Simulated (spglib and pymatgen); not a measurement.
Tb2Zn17: a form to analyse

This cell was written in a non-standard basis with a shifted origin.

```
Tb2Zn17
1.0
   -4.43538     7.68229     0.00000
    4.43538     2.56076     4.31680
    4.43538     7.68229     0.00000
Tb Zn
2 17
Direct
  0.54216   0.01435   0.61493
  0.87072   0.00003   0.95781
  0.20644   0.50719   0.28637
  0.36780   0.46759   0.47549
  0.20644   0.00719   0.99054
  0.91061   0.00719   0.58220
  0.20644   0.00719   0.58220
  0.50227   0.00719   0.28637
  0.10707   0.70908   0.48511
  0.85596   0.46759   0.98733
  0.50227   0.00719   0.99054
  0.04508   0.54679   0.09725
  0.85596   0.46759   0.47549
  0.91061   0.00719   0.28637
  0.55692   0.54679   0.58541
  0.55692   0.54679   0.09725
  0.30581   0.30530   0.08763
  0.20644   0.50719   0.78637
  0.70644   0.50719   0.78637
```

What is the symmetry of this crystal? Give space group, standard cell and sites.

Trigonal, point group -3m, Pearson symbol hR19; the primitive cell holds 19 atoms. Sites, in one of the equivalent choices of origin:

Space group R-3m, hexagonal axes (No. 166); a = 8.8708 Å, b = 8.8708 Å, c = 12.9504 Å, α = 90.00°, β = 90.00°, γ = 120.00°

```csv
atom,site,symmetry,x,y,z
Tb,6c,3m,0.0000,0.0000,0.3357
Zn,18h,.m,0.0079,0.5039,0.1535
Zn,18f,.2,0.0000,0.2958,0.0000
Zn,6c,3m,0.0000,0.0000,0.0994
Zn,9d,.2/m,0.5000,0.5000,0.5000
```

Coordinates from mp-568012 of the Materials Project (computed, not measured). By spglib and pymatgen, symprec 0.01 Å.
